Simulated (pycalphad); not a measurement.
CALPHAD calculation (pycalphad, COST 507 light-alloy database (1999)), 1 atm. The database dates from 1999; later assessments differ in places, in temperatures and in the compounds included. Phase fractions are per mole of atoms.

Problem. Give the equilibrium state of W-17.7Al (at.%) at 2300 K.

Solution. BCC_A2, fraction 0.833, with 7.0 Al at.%; LIQUID, fraction 0.167, with 71.2 Al at.%.

Problem. Give the equilibrium state of W-17.7Al (at.%) at 1925 K.

Solution. BCC_A2, fraction 0.862, with 9.9 Al at.%; AL2W, fraction 0.138, with 66.7 Al at.%.

Database names, with the compositions (at.%) that they take in these runs: AL2W: Al 67 W 33. BCC_A2 is bcc.
